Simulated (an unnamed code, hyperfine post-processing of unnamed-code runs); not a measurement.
**LiGdSe2: paramagnetic NMR shifts**

How far does Gd shift the 7Li and 77Se resonances of LiGdSe2 at 330 K?

Program: the unnamed code. Level of theory: DFT, PBEsol+U, plane-wave PAW, default files (PAW set soft_2), collinear spin, scalar-relativistic. Results are calculated unless marked as measured.

## Step 1: The structure

It takes space group I4_1/amd (No. 141, tetragonal). The conventional cell has a = 5.756 Å, b = 5.756 Å, c = 11.607 Å, α = 90.00°, β = 90.00°, γ = 90.00°. Nearest to Gd lie 6 Se at 2.86 to 2.88 Å. Nearest to Se lie 3 Gd at 2.86 to 2.88 Å and 3 Li at 2.88 to 2.94 Å. Nearest to Li lie 6 Se at 2.88 to 2.94 Å. Farther neighbours and most contacts between anions are not listed.

The cell is a computed entry of the Materials Project; it need not be the form that is stable at ambient conditions. The atoms were relaxed beforehand at this level of theory at fixed cell, with all moments parallel.

## Step 2: Saturated spin state

The hyperfine field is read from the state with all Gd moments parallel, which stands for the saturated paramagnet. A Hubbard U holds the open shell closer to the ion than the plain functional does, which changes how much spin reaches the ligands.

Contents of input.yaml:

```yaml
crystal:
  lattice:
    - [-2.878194, 2.878194, 5.803574]
    - [2.878194, -2.878194, 5.803574]
    - [2.878194, 2.878194, -5.803574]
  atoms:
    - { symbol: Gd, position: [0.25, 0.75, 0.5], spin: 7.0 }
    - { symbol: Gd, position: [0.5, 0.5, 0.0], spin: 7.0 }
    - { symbol: Se, position: [0.496462961, 0.996462961, 0.5] }
    - { symbol: Se, position: [0.003537039, 0.503537039, 0.5] }
    - { symbol: Se, position: [0.253537039, 0.253537039, 0.0] }
    - { symbol: Se, position: [0.746462961, 0.746462961, 0.0] }
    - { symbol: Li, position: [0.75, 0.25, 0.5] }
    - { symbol: Li, position: [0.0, 0.0, 0.0] }
magnetization:
  spin_polarized: true
kpoints:
  mp_grid: { grid: [6, 6, 6] }
scf:
  lower_state_search: "off"
  occupations: { method: fermi_dirac, width: 0.02 }
hamiltonian:
  xc: pbesol
  hubbard: [{ species: Gd, l: f, u_eff: 6 }]
output:
  efg:
    contact_densities: true
    quadrupole_moments_barn: { Gd: 1.27, Li: -0.0401 }
  forces: false
  write_density: true
  write_potential: true
  elf: true
  volumetric_format: npy
```

The run is started by

```console
$ dft run input.yaml --threads 4 --pin off --max-ram 8192MiB --backend cpu --events-out ev --progress --plain --runs-dir out
```

Numbers of over 12 decimals in the logs are rounded to 6 here.

The log of the run:

```text
[a pick of lines, long numbers rounded; other set-up, energy and force rows are left out]
Functional definition: PBEsol
Crystal: 8 atoms, lattice volume = 192.307 Å³
Basis set: ecut = 420 eV, 3755 PW (Γ)
Symmetry: 16 space group operations
Magnetic group: BNS 141.551 (UNI 1211), of the structure as read, at distance tolerance 5.8e-5 Å
k-points: 30 of 216
Functional: x = pbesol(κ = 0.804, μ = 0.123457), c = pbesol(β = 0.046)
SCF iter   1: F=—  HF=-40572.450202 eV  |F-HF|=—  |Δ(HF+E_count)|=         —  Δρ=1.67e-1 (↑1.67e-1 ↓1.61e-1)  dr2=2.68e2  dr2_m=5.44e0  M=8.302 μB ∫|m|=8.871 μB  β_m=0.30  ethr=3.10e-3  ⟨swp⟩=6.0  Hψ=14861  notcnv=0  defer=7
preconditioner: auto → Kerker (q_TF=auto, 2.470 Å⁻¹)  [metal: Δε(μ)=0.001 eV  Ē_g=8.144 eV  σ=0.020 eV  W_gap=0.02  n_scr=44 (ndim 8)  ℏωp=18.2 eV  f_vac=0.000  D(μ)=86.25/eV (n_scr^D=2404)]
SCF iter   2: F=—  HF=-40584.219458 eV  |F-HF|=—  |Δ(HF+E_count)|=    1.18e1  Δρ=1.99e-1 (↑6.27e-2 ↓1.99e-1)  dr2=2.87e1  dr2_m=2.91e1  M=14.000 μB ∫|m|=14.565 μB  β_m=1.00  ethr=3.10e-3  ⟨swp⟩=6.6  Hψ=11181  notcnv=0  defer=523
SCF iter   3: F=—  HF=-40563.858725 eV  |F-HF|=—  |Δ(HF+E_count)|=    2.04e1  Δρ=6.14e-2 (↑1.18e-2 ↓6.14e-2)  dr2=5.30e0  dr2_m=1.54e0  M=14.000 μB ∫|m|=14.711 μB  β_m=1.00  ethr=3.10e-3  ⟨swp⟩=5.3  Hψ=10228  notcnv=0  defer=417
SCF iter   4: F=—  HF=-40565.306410 eV  |F-HF|=—  |Δ(HF+E_count)|=    1.45e0  Δρ=1.28e-2 (↑9.02e-3 ↓1.28e-2)  dr2=3.95e-1  dr2_m=1.04e-1  M=14.000 μB ∫|m|=14.455 μB  β_m=1.00  ethr=3.10e-3  ⟨swp⟩=4.3  Hψ=10620  notcnv=0  defer=499
SCF iter   5: F=—  HF=-40569.173202 eV  |F-HF|=—  |Δ(HF+E_count)|=    3.87e0  Δρ=1.12e-2 (↑1.12e-2 ↓3.06e-3)  dr2=2.36e-1  dr2_m=4.37e-2  M=14.000 μB ∫|m|=14.351 μB  β_m=1.00  ethr=3.72e-4  ⟨swp⟩=3.2  Hψ=8143  notcnv=0  defer=498
SCF iter   6: F=—  HF=-40570.231392 eV  |F-HF|=—  |Δ(HF+E_count)|=    1.06e0  Δρ=3.26e-3 (↑2.48e-3 ↓3.26e-3)  dr2=3.89e-2  dr2_m=9.76e-3  M=14.000 μB ∫|m|=14.385 μB  β_m=1.00  ethr=2.22e-4  ⟨swp⟩=4.5  Hψ=10703  notcnv=0  defer=443
SCF iter   7: F=—  HF=-40571.166720 eV  |F-HF|=—  |Δ(HF+E_count)|=   9.35e-1  Δρ=5.99e-3 (↑5.99e-3 ↓2.46e-3)  dr2=1.08e-1  dr2_m=5.80e-3  M=14.000 μB ∫|m|=14.407 μB  β_m=0.30  ethr=3.67e-5  ⟨swp⟩=5.6  Hψ=11507  notcnv=0  defer=409
SCF iter   8: F=—  HF=-40571.365380 eV  |F-HF|=—  |Δ(HF+E_count)|=   1.99e-1  Δρ=7.41e-4 (↑7.41e-4 ↓6.00e-4)  dr2=3.00e-3  dr2_m=3.29e-4  M=14.000 μB ∫|m|=14.406 μB  β_m=1.00  ethr=3.67e-5  ⟨swp⟩=5.0  Hψ=9984  notcnv=0  defer=415
SCF iter   9: F=—  HF=-40571.574627 eV  |F-HF|=—  |Δ(HF+E_count)|=   2.09e-1  Δρ=5.76e-4 (↑5.76e-4 ↓5.15e-4)  dr2=3.12e-3  dr2_m=6.16e-5  M=14.000 μB ∫|m|=14.405 μB  β_m=1.00  ethr=2.83e-6  ⟨swp⟩=2.5  Hψ=7263  notcnv=0  defer=417
SCF iter  10: F=—  HF=-40571.680136 eV  |F-HF|=—  |Δ(HF+E_count)|=   1.06e-1  Δρ=2.00e-4 (↑2.00e-4 ↓1.58e-4)  dr2=3.15e-4  dr2_m=1.61e-5  M=14.000 μB ∫|m|=14.403 μB  β_m=0.30  ethr=2.83e-6  ⟨swp⟩=2.8  Hψ=6985  notcnv=0  defer=417
SCF iter  11: F=—  HF=-40571.732876 eV  |F-HF|=—  |Δ(HF+E_count)|=   5.27e-2  Δρ=1.90e-4 (↑1.72e-4 ↓1.90e-4)  dr2=1.96e-4  dr2_m=3.18e-5  M=14.000 μB ∫|m|=14.401 μB  β_m=0.65  ethr=2.97e-7  ⟨swp⟩=2.6  Hψ=6806  notcnv=0  defer=417
SCF iter  12: F=—  HF=-40571.786486 eV  |F-HF|=—  |Δ(HF+E_count)|=   5.36e-2  Δρ=3.45e-4 (↑3.45e-4 ↓6.93e-5)  dr2=1.88e-4  dr2_m=5.85e-5  M=14.000 μB ∫|m|=14.399 μB  β_m=0.67  ethr=1.85e-7  ⟨swp⟩=4.0  Hψ=9961  notcnv=0  defer=417
SCF iter  13: F=—  HF=-40571.786445 eV  |F-HF|=—  |Δ(HF+E_count)|=   4.09e-5  Δρ=6.25e-5 (↑6.25e-5 ↓4.76e-5)  dr2=1.01e-5  dr2_m=3.59e-6  M=14.000 μB ∫|m|=14.400 μB  β_m=0.72  ethr=1.78e-7  ⟨swp⟩=2.5  Hψ=6582  notcnv=0  defer=416
SCF iter  14: F=—  HF=-40571.786420 eV  |F-HF|=—  |Δ(HF+E_count)|=   2.53e-5  Δρ=5.47e-5 (↑5.47e-5 ↓2.17e-5)  dr2=1.04e-5  dr2_m=9.44e-7  M=14.000 μB ∫|m|=14.400 μB  β_m=0.75  ethr=9.48e-9  ⟨swp⟩=2.4  Hψ=7844  notcnv=0  defer=416
SCF iter  15: F=—  HF=-40571.786417 eV  |F-HF|=—  |Δ(HF+E_count)|=   2.75e-6  Δρ=1.84e-5 (↑1.84e-5 ↓1.01e-5)  dr2=2.22e-6  dr2_m=1.13e-7  M=14.000 μB ∫|m|=14.400 μB  β_m=0.87  ethr=9.48e-9  ⟨swp⟩=2.1  Hψ=5119  notcnv=0  defer=416
SCF iter  16: F=—  HF=-40571.786417 eV  |F-HF|=—  |Δ(HF+E_count)|=   4.96e-7  Δρ=4.30e-6 (↑4.30e-6 ↓3.78e-6)  dr2=3.49e-7  dr2_m=3.31e-9  M=14.000 μB ∫|m|=14.400 μB  β_m=0.94  ethr=2.09e-9  ⟨swp⟩=2.1  Hψ=5655  notcnv=0  defer=416
iter 17 met the thresholds in force, and the SCF goes on: an eigenvalue changes by 0.52 meV, over its tolerance of 0.50 meV (output.eigenvalues, Limitations)
SCF iter  17: F=-40571.786417 eV  HF=-40571.786417 eV  |F-HF|=2.04e-8  |Δ(HF+E_count)|=   6.35e-8  Δρ=1.15e-6 (↑1.03e-6 ↓1.15e-6)  dr2=3.05e-8  dr2_m=6.05e-11  M=14.000 μB ∫|m|=14.400 μB  β_m=0.97  ethr=9.43e-11  ⟨swp⟩=11.6  Hψ=17737  notcnv=0
SCF iter  18: F=-40571.786417 eV  HF=-40571.786417 eV  |F-HF|=6.91e-9  |Δ(HF+E_count)|=   6.24e-9  Δρ=4.17e-7 (↑3.67e-7 ↓4.17e-7)  dr2=2.64e-9  dr2_m=6.20e-12  M=14.000 μB ∫|m|=14.400 μB  ethr=2.88e-11  ⟨swp⟩=1.1  Hψ=11651  notcnv=0
SCF 1 converged in 18 iterations: F = -40571.786417 eV  dr2 = 2.64e-9
SCF converged after 18 iterations
an eigenvalue changed by more than its tolerance at an iteration that met the thresholds in force, so the SCF went on 1 time: the last check found none over its tolerance
Magnetization: 14.0000 μB (60.0000 up, 46.0000 down)
Absolute magnetization: 14.3911 μB (∫|ρ↑−ρ↓|, with the PAW one-centre terms)
Per-site moments (μB) at R_I (Å): [(6.997908, 1.180052), (6.997908, 1.180052), (-0.038906, 1.180052), (-0.038906, 1.180052), (-0.038906, 1.180052), (-0.038906, 1.180052), (-0.00350396, 1.187376), (-0.00350396, 1.187376)]
Free energy (F): -40571.786417 eV
Fermi energy:    8.346596 eV
--- PAW observables at the nuclei: V_zz in 10²¹ V/m², potentials from the cell's mean, atoms counted from 1 ---
  atom   1  Gd V_zz =    -5.319842   η = 0.0000   by run symmetry: allowed   C_q = -163.3642 MHz
            electrostatic potential = -11771.135051 V   contact ρ = 3977472.325432 e/Å³   contact ρ_s (e/Å³): all electrons +5.783199, valence +77.310709
  atom   2  Gd V_zz =    -5.319842   η = 0.0000   by run symmetry: allowed   C_q = -163.3642 MHz
            electrostatic potential = -11771.135051 V   contact ρ = 3977472.325432 e/Å³   contact ρ_s (e/Å³): all electrons +5.783199, valence +77.310709
  atom   3  Se V_zz =    -0.835854   η = 0.8048   by run symmetry: allowed
            electrostatic potential = -4710.790132 V   contact ρ = 262388.372151 e/Å³   contact ρ_s (e/Å³): all electrons -0.393313, valence -0.336492
  atom   4  Se V_zz =    -0.835854   η = 0.8048   by run symmetry: allowed
            electrostatic potential = -4710.790132 V   contact ρ = 262388.372151 e/Å³   contact ρ_s (e/Å³): all electrons -0.393313, valence -0.336492
  atom   5  Se V_zz =    -0.835854   η = 0.8048   by run symmetry: allowed
            electrostatic potential = -4710.790132 V   contact ρ = 262388.372151 e/Å³   contact ρ_s (e/Å³): all electrons -0.393313, valence -0.336492
  atom   6  Se V_zz =    -0.835854   η = 0.8048   by run symmetry: allowed
            electrostatic potential = -4710.790132 V   contact ρ = 262388.372151 e/Å³   contact ρ_s (e/Å³): all electrons -0.393313, valence -0.336492
  atom   7  Li V_zz =    +0.024661   η = 0.0000   by run symmetry: allowed   C_q = -0.0239 MHz
            electrostatic potential = -169.326496 V   contact ρ = 92.768292 e/Å³   contact ρ_s (e/Å³): all electrons -0.007466, valence -0.007113
  atom   8  Li V_zz =    +0.024661   η = 0.0000   by run symmetry: allowed   C_q = -0.0239 MHz
            electrostatic potential = -169.326496 V   contact ρ = 92.768292 e/Å³   contact ρ_s (e/Å³): all electrons -0.007466, valence -0.007113
--- Band table (eV; the first three rows and the last of 60) ---
  k-point 0 ↑: bands = ["-38.5080", "-38.5059", "-38.5050", "-38.5050", "-38.4951", "-38.4951", "-38.4949", "-38.4949", "-38.4941", "-38.4940", "-38.4937", "-38.4937", "-38.4920", "-38.4918", "-38.4915", "-38.4914", "-38.4875", "-38.4875", "-38.4874", "-38.4874", "-37.1959", "-37.1954", "-37.0820", "-37.0716", "-14.5054", "-14.4855", "-14.4855", "-14.4419", "-14.4419", "-14.3926", "-4.4647", "-3.8123", "-3.6742", "-3 [...]
  k-point 1 ↑: bands = ["-38.5074", "-38.5056", "-38.5051", "-38.5050", "-38.4951", "-38.4951", "-38.4949", "-38.4949", "-38.4941", "-38.4940", "-38.4938", "-38.4938", "-38.4920", "-38.4917", "-38.4915", "-38.4914", "-38.4875", "-38.4875", "-38.4874", "-38.4874", "-37.1958", "-37.1955", "-37.0818", "-37.0728", "-14.5142", "-14.4972", "-14.4860", "-14.4486", "-14.4317", "-14.3887", "-4.3369", "-3.7586", "-3.6609", "-3 [...]
  k-point 2 ↑: bands = ["-38.5063", "-38.5052", "-38.5051", "-38.5051", "-38.4951", "-38.4950", "-38.4949", "-38.4949", "-38.4940", "-38.4939", "-38.4939", "-38.4939", "-38.4919", "-38.4917", "-38.4915", "-38.4915", "-38.4875", "-38.4875", "-38.4875", "-38.4874", "-37.1958", "-37.1956", "-37.0808", "-37.0756", "-14.5275", "-14.5182", "-14.4852", "-14.4640", "-14.4122", "-14.3867", "-4.0310", "-3.6792", "-3.6326", "-3 [...]
  k-point 29 ↓: bands = ["-38.5135", "-38.5135", "-38.5128", "-38.5128", "-38.5030", "-38.5030", "-38.5028", "-38.5028", "-38.5008", "-38.5008", "-38.5004", "-38.5004", "-38.4975", "-38.4975", "-38.4972", "-38.4972", "-38.4935", "-38.4935", "-38.4934", "-38.4934", "-37.1974", "-37.1974", "-34.0038", "-34.0038", "-12.2915", "-12.2915", "-12.2383", "-12.2383", "-12.2023", "-12.2023", "-4.0025", "-4.0025", "-3.8222", "- [...]
Occupation matrices written to <dir>
```

Elapsed: 31 s, on 4 threads of Arm Neoverse V2, shared host; peak memory 1.2 GiB; 1.9 min of CPU time.

The cell holds 14.00 μB on 2 Gd, so S = 3.50. The contact field is B = (2μ₀/3) μB ρ_s, 7.769 T for 1 e/Å³, and A_iso = γB/(2πS) sums over all ions. The valence part leaves out the polarisation of the shells that the files keep in the core (H has none; for Li and Na most or all inner electrons count as valence):

```csv
site,atom,atoms in cell,links to Gd,field (T),valence part (T),A_iso (MHz)
Li,7,2,10 Gd through links of 89 to 91° (16) and 180° (2),-0.0580,-0.0553,-0.274
Se,3,4,bonded to 3 Gd at 2.86 to 2.88 Å,-3.06,-2.61,-7.12
```

Spin density in the ac plane of the conventional cell at fractional y = 0.000, with atoms of Gd and Se and Li within 0.2 Å of it.

Ten even steps from '0' (0 e/Å³) to '9' (12 e/Å³), each cell a mean:
```
0000000000000000
0000000000000000
0000000000000000
0000000000000000
0000000000000000
0000000000000000
0000000000000000
0000000000000000
0000000000000000
0000000000000000
1000000000000001
9300000000000017
7200000000000015
0000000000000000
0000000000000000
0000000000000000
0000000110000000
0000001793000000
0000001572000000
0000000000000000
0000000000000000
0000000000000000
0000000000000000
0000000000000000
```
Columns run along a (5.8 Å), rows up along c (11.6 Å), edges of the conventional cell, whose origin can differ from the input's. Atoms in or near the plane, at fractional coordinates: Gd at (0.50, 0.25), Gd at (0.00, 0.50), Se at (0.50, 0.50), Se at (0.50, 0.00), Se at (0.00, 0.25), Se at (0.00, 0.75), Li at (0.50, 0.75), Li at (0.00, 0.00).

## Step 3: Reversing single moments

Above the ordering point the moments are not free: their couplings set the Weiss constant, which scales every shift. Reversing one ion measures these couplings, and shows at once how much of each shift that ion sends.

input.yaml, as its differences from that of step 2:

```diff
@@ -6,3 +6,3 @@
   atoms:
-    - { symbol: Gd, position: [0.25, 0.75, 0.5], spin: 7.0 }
+    - { symbol: Gd, position: [0.25, 0.75, 0.5], spin: -7.0 }
     - { symbol: Gd, position: [0.5, 0.5, 0.0], spin: 7.0 }
@@ -29,5 +29 @@
   forces: false
-  write_density: true
-  write_potential: true
-  elf: true
-  volumetric_format: npy
```

The log of the run:

```text
[a pick of lines, long numbers rounded; other set-up, energy and force rows are left out]
[...]
atom   1  Gd V_zz =    -5.334285   η = 0.0000   by run symmetry: allowed   C_q = -163.8077 MHz
[...]
atom   2  Gd V_zz =    -5.334285   η = 0.0000   by run symmetry: allowed   C_q = -163.8077 MHz
[...]
atom   3  Se V_zz =    -0.839879   η = 0.8361   by run symmetry: allowed
[...]
atom   4  Se V_zz =    -0.839879   η = 0.8361   by run symmetry: allowed
[...]
atom   5  Se V_zz =    -0.839880   η = 0.8361   by run symmetry: allowed
[...]
atom   6  Se V_zz =    -0.839880   η = 0.8361   by run symmetry: allowed
[...]
atom   7  Li V_zz =    +0.024693   η = 0.0000   by run symmetry: allowed   C_q = -0.0239 MHz
[...]
atom   8  Li V_zz =    +0.024693   η = 0.0000   by run symmetry: allowed   C_q = -0.0239 MHz
[...]
Occupation matrices written to <dir>
```

Elapsed: 28 s, on 4 threads; peak memory 1.1 GiB; 1.8 min of CPU time.

The parallel state has -40571.7864 eV at zero smearing. Each flip reverses one ion with all its periodic images. It gives an energy and, by half the change of the contact field, the share of that set of ions in each shift at 330 K (ppm; atoms of one site can get unlike shares):

```csv
atom reversed,energy (eV),change (meV),Li,Se
Gd1,-40571.7860,0.4,-223 / -131,-14000 / -4650
```

In mean-field theory Θ = ΔE (S + 1) / (6 S k_B): Θ = 1 K. Couplings between an ion and its own images are missing, but in this cell they lie beyond the nearest magnetic neighbours. Θ = 0 is used for the shifts.

## Step 4: The ladder of functionals

Spin transfer to the ligands hangs on how far the functional delocalises the open shell, so other levels show how much the fields depend on it.

Contact fields (T) with all moments parallel; times on 4 threads of Arm Neoverse V2, shared host. HSE06 ran on a 4×4×4 mesh, against 6×6×6 for the first row. r2SCANh ran on a 4×4×4 mesh, against 6×6×6 for the first row. Each level takes the cutoff that its files ask for.

```csv
level,moment (μB),time,Li,Se
PBEsol +U Gd 6 eV,14.00,31 s,-0.0580,-3.06
PBEsol +U Gd 8 eV,14.00,17 s,-0.0614,-3.28
r2SCAN,14.00,62 s,-0.0579,-4.31
HSE06,14.00,1.9 min,-0.0456,-3.18
r2SCANh,14.00,2.6 min,-0.0581,-4.88
```

## Step 5: Shifts at temperature

The shift is δ = B · g μB (S + 1) / (3 k_B (T − Θ)) with g = 2; at 330 K and Θ = 0 K one tesla gives 6106 ppm. The anisotropy is a sum over point dipoles on the Gd ions, scaled alike; on atoms bound to Gd, spin in their own p shell adds an anisotropy that this leaves out.

```csv
site,nucleus,δ_iso (ppm),reduced anisotropy (ppm),asymmetry
Li,7Li,-354,-664,0.00
Se,77Se,-18700,-4600,0.97
```

The reduced anisotropy is δ_zz − δ_iso, with zz the principal value farthest from δ_iso. The flips give a small Θ, as is common among 4f⁷ ions.

7Li MAS at 11.7 T (193.6 MHz), 40 kHz, 330 K; contact and dipolar shift alone, no orbital or quadrupolar part; lines under 1.5 % of the strongest are left out. Lines of the NMR spectrum (strongest = 100):

```csv
position (ppm),label,intensity
-1180.6,Li -4,3.3
-974.0,Li -3,11
-767.4,Li -2,39
-560.8,Li -1,31
-354.2,Li centre,69
-147.6,Li +1,100
59.0,Li +2,23
265.6,Li +3,2.8
```

## Step 6: A run that failed

One trial run was spoilt on purpose (fixed occupations whatever the gap).

input.yaml, as its differences from that of step 3:

```diff
@@ -6,3 +6,3 @@
   atoms:
-    - { symbol: Gd, position: [0.25, 0.75, 0.5], spin: -7.0 }
+    - { symbol: Gd, position: [0.25, 0.75, 0.5], spin: 7.0 }
     - { symbol: Gd, position: [0.5, 0.5, 0.0], spin: 7.0 }
@@ -20,3 +20,4 @@
   lower_state_search: "off"
-  occupations: { method: fermi_dirac, width: 0.02 }
+  occupations: { method: fixed }
+  max_iter: 60
 hamiltonian:
@@ -28,2 +29,2 @@
     quadrupole_moments_barn: { Gd: 1.27, Li: -0.0401 }
-  forces: false
+  forces: true
```

The log of the run:

```text
Error: inconsistent input (scf.occupations.method, magnetization): a σ = 0 step fill (method: fixed, or a smearing width below the step floor) with no hard lock on the total moment puts the same N_el/2 bands in each spin channel, which gives a total moment of zero, but the starting moments sum to +14.0000 μB; make the starting moments (crystal.atoms[].spin / magnetization.per_species / magnetization.initial_magnetization) sum to zero, or set magnetization.spin_locking.lock_magnetization: hard with an even integer magnetization.initial_magnetization, or use a smearing method with a finite width, such as fermi_dirac
```

Elapsed: 0.18 s, on 4 threads; peak memory 0.099 GiB.

The program refused it. It gives no fields.

## Step 7: What came out

```
spin of Gd                                   : 3.50
Weiss constant, mean field (rough, not used) : 1 K
7Li contact shift at 330 K, Θ = 0 K          : -354 ppm
77Se contact shift at 330 K, Θ = 0 K         : -18700 ppm
```

What this shows: At 330 K the Gd moments shift 7Li on Li by -354 ppm and 77Se on Se by -18700 ppm, scaled with a pure Curie law. No measured Weiss constant is at hand, and the one from single flips is too rough to scale with, so the shifts are given for a pure Curie law; each 30 K of Θ would move them by about 9 %. Over the levels shown that keep the moment, the field at Li runs from -0.0614 T (PBEsol +U Gd 8 eV) to -0.0456 T (HSE06). The shift of Li is negative: the spin density at the nucleus is opposite to the Gd moments, the mark of spin polarisation outweighing delocalisation. All this holds only well above the ordering temperature and the strongest exchange, neither of which is computed. The orbital (chemical) shift and the pseudocontact shift from g anisotropy are not included. The contact density that the log prints at Gd itself is not to be used: it has the opposite sign to measured fields of 4f⁷ ions. Fields at its neighbours can be tens of per cent off. For anions bound to the magnetic ion the point-dipole anisotropy lacks the spin in their own p orbitals, and their lines are broad and relax fast. The dipole sum is for a spherical crystallite; bulk susceptibility, which broadens real lines, and quadrupolar couplings are left out.

[Logs are printed without paths, hosts, clocks, repeated set-up lines and the standing remarks that a program may print on its own settings, such as how far it seeks lower states.]

[Hosts, paths, dates, database ids (printed as entryN), source tags and the programs' standing remarks are cut or masked in the printed files.]
